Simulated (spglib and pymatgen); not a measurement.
Simulated powder pattern, Cu Kα1, λ = 1.54056 Å (kinematic, ideal powder, no thermal factors, no anomalous dispersion; the 14 strongest lines at most, above 1 %, up to 2θ = 90°):

```
2θ (°)  I/Imax (%)
------  ----------
24.00           58
24.42           16
28.04           49
28.14           47
28.25          100
28.55           83
29.39           30
29.78           30
44.73           25
45.34           23
49.04           19
49.15           69
50.04           16
58.34           14
```

Problem. Pick the candidate that matches the pattern.
A. Cs2NaGaF6, R-3m, hexagonal axes (No. 166), a = b = 6.3453 Å, c = 30.8392 Å, α = β = 90.00°, γ = 120.00°
B. CsCoCuF6, Imma (No. 74), a = 7.2854 Å, b = 7.4952 Å, c = 10.3293 Å, α = β = γ = 90.00°
C. Cs2Cu3SnF12, R-3m, hexagonal axes (No. 166), a = b = 7.2108 Å, c = 20.9888 Å, α = β = 90.00°, γ = 120.00°
D. CsGaCuF6, Imma (No. 74), a = 7.2847 Å, b = 7.4248 Å, c = 10.5558 Å, α = β = γ = 90.00°

Solution. D, CsGaCuF6, Imma (No. 74), a = 7.2847 Å, b = 7.4248 Å, c = 10.5558 Å, α = β = γ = 90.00°

Other candidates: CsCoCuF6, DFT-relaxed, Materials Project mp-1225979; Cs2Cu3SnF12, DFT-relaxed, Materials Project mp-1106088; Cs2NaGaF6, DFT-relaxed, Materials Project mp-6163.

Structure: Materials Project mp-1225926, relaxed with DFT. (spglib and pymatgen; tolerance 0.01 Å.)
